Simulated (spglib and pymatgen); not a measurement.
Here is the system:

```
CELL_PARAMETERS angstrom
      6.18589    -1.87583     0.00000
      6.18589     1.87583     0.00000
     -2.08585     0.00000     5.43231
ATOMIC_POSITIONS crystal
  Ca 0.10512 0.10512 0.82955
  Ca 0.89488 0.89488 0.17045
  Mg 0.35169 0.35169 0.63832
  Mg 0.64831 0.64831 0.36168
```

Question: Reduce this cell to its standard setting and name the space group.

Answer: Monoclinic, point group 2/m, Pearson symbol mS8; the primitive cell holds 4 atoms. Sites, in one of the equivalent choices of origin:

Space group C2/m (No. 12); a = 12.372 Å, b = 3.752 Å, c = 5.819 Å, α = 90.00°, β = 111.01°, γ = 90.00°

```csv
atom,site,symmetry,x,y,z
Ca,4i,m,0.1051,0.0000,0.8296
Mg,4i,m,0.3517,0.0000,0.6383
```

The structure is the DFT-relaxed one (GGA, GGA+U or r2SCAN) of Materials Project entry mp-1039350. By spglib and pymatgen, symprec 0.01 Å.
